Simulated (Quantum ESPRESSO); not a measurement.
```yaml
crystal:
  lattice:
    - [0.00000, 4.50667, 4.64324]
    - [4.50667, 0.00000, 4.64324]
    - [4.50667, 4.50667, 0.00000]
  atoms:
    - { symbol: K, position: [0.75000, 0.75000, 0.75000] }
    - { symbol: K, position: [0.25000, 0.25000, 0.25000] }
    - { symbol: Tl, position: [0.50000, 0.50000, 0.50000] }
    - { symbol: Ga, position: [0.00000, 0.00000, 0.00000] }
    - { symbol: F, position: [0.78719, 0.21281, 0.21281] }
    - { symbol: F, position: [0.21281, 0.78719, 0.78719] }
    - { symbol: F, position: [0.21281, 0.78719, 0.21281] }
    - { symbol: F, position: [0.78719, 0.21281, 0.78719] }
    - { symbol: F, position: [0.20958, 0.20958, 0.79042] }
    - { symbol: F, position: [0.79042, 0.79042, 0.20958] }
```
The cell was made here from a computed Materials Project entry: strained by +2 % along the cube axis and by -1 % across it, atoms relaxed (PBE without dispersion, pw.x of a modified build of Quantum ESPRESSO, symmetry kept). The parent is K2TlGaF6 in Fm-3m; whether this form has been observed was not checked. Stability against distortions was not tested.

A lattice sum over point charges, one formal value an element (K +1, Tl +1, Ga +3, F -1), with no Sternheimer factor, costs far less than a self-consistent run. Taken along the main axis of each site's self-consistent tensor, it gives:

```json
[
 {"site": "Tl (atom 3)", "V along that axis, point charges (a.u.)": "0.004"},
 {"site": "Ga (atom 4)", "V along that axis, point charges (a.u.)": "0.004"},
 {"site": "F1 (atoms 5, 6, 7, 8)", "V along that axis, point charges (a.u.)": "0.108"},
 {"site": "F2 (atoms 9, 10)", "V along that axis, point charges (a.u.)": "0.099"}
]
```

### Question
How do the values of a PBE PAW density (pw.x of Quantum ESPRESSO, JTH datasets) with the all-electron reconstruction of Petrilli and co-workers compare?

### Answer
| site | Vzz, PAW (a.u.) | PAW over point charges |
|---|---|---|
| Tl | 0.394 | 100 |
| Ga | 0.123 | 32 |
| F1 | 0.948 | 8.8 |
| F2 | 0.915 | 9.2 |
  Cores are frozen. Against all-electron runs on small test molecules, this scheme's |Vzz| missed by −8 % on Ga, −6 to +4 % (−29 % in KF) on F. Tl had no test against all-electron runs. Spin–orbit coupling is left out, a limit on Tl.
